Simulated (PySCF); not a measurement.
Gas-phase reaction: 2 AlCl₂F + F₂ = 2 AlClF₂ + 2 Cl

Computed with PySCF and rigid-rotor harmonic-oscillator thermochemistry at 1 bar. 'Table' is the NASA 1993 thermochemical table (part measured, part estimated). † marks an energy on the PBE0/def2-TZVP geometry and frequencies; other levels use their own. MP2 and CCSD(T) freeze the core. 6-31G* has spherical d functions here. Open shells (unrestricted): Cl (multiplicity 2, electronic degeneracy 6); the rest are closed-shell singlets. Spin-orbit splitting is ignored; it lowers the true energy and changes the entropy of Cl. B3LYP is the form with VWN-RPA correlation. MP2 isn't extrapolated to the basis-set limit; its ΔH°(298 K) is -198.0 kJ in def2-SVP and -181.5 kJ in def2-TZVPP. CCSD(T) isn't extrapolated to the basis-set limit; its ΔH°(298 K) is -186.0 kJ in def2-SVP and -179.4 kJ in def2-TZVPP. The harmonic model lacks anharmonicity and excited electronic states, which grow with temperature; levels with a mode under 35 cm⁻¹ are left out. The table's entry may be an old estimate for AlCl₂F, AlClF₂ (not checked at source).

log10 K (1 bar standard state):

```tsv
T (K)	table	B3LYP/6-31G*	CCSD(T)/def2-SVP†	MP2/def2-TZVPP†	PBE/def2-SVP
500	23.5	23.3	25.2	24.8	14.7
1200	13.1	13.2	14.0	13.8	9.6
1400	12.0	12.1	12.9	12.7	9.1
1800	10.6	10.8	11.4	11.3	8.5
2000	10.2	10.3	10.9	10.8	8.2
```
Ten kJ in ΔG° is worth 1.04 decades in K at 500 K and 0.26 at 2000 K.
